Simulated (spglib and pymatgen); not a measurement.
**Mn(BW)₂ in P4/mbm**

```cif
data_B4Mn2W4
_chemical_formula_sum 'Mn2 B4 W4'
_space_group_name_H-M_alt 'P4/mbm'
_space_group_IT_number 127
_space_group_name_Hall '-P 4 2ab'
_cell_length_a 5.81136
_cell_length_b 5.81136
_cell_length_c 3.15597
_cell_angle_alpha 90.000
_cell_angle_beta 90.000
_cell_angle_gamma 90.000
loop_
_atom_site_label
_atom_site_type_symbol
_atom_site_symmetry_multiplicity
_atom_site_Wyckoff_symbol
_atom_site_fract_x
_atom_site_fract_y
_atom_site_fract_z
_atom_site_occupancy
Mn1 Mn 2 a 0.00000 0.00000 0.00000 1
B1 B 4 g 0.11297 0.38703 0.00000 1
W1 W 4 h 0.32201 0.17799 0.50000 1
```

### Question
What layers does a cut along (001) meet, and what is the surface unit cell?

### Answer
Surface mesh 5.811 Å × 5.811 Å, angle 90.0°, area 33.77 Å². The stacking repeats (up to a lateral shift) every 3.156 Å. Layers (atoms within 0.1 Å grouped), per mesh:

| layer | height (Å) | atoms | gap to next (Å) |
|---|---|---|---|
| 1 | 0.00 | B4 Mn2 | 1.58 |
| 2 | 1.58 | W4 | 1.58 |

Structure: Materials Project mp-19789, relaxed with DFT. Worked out with spglib and pymatgen to 0.01 Å.
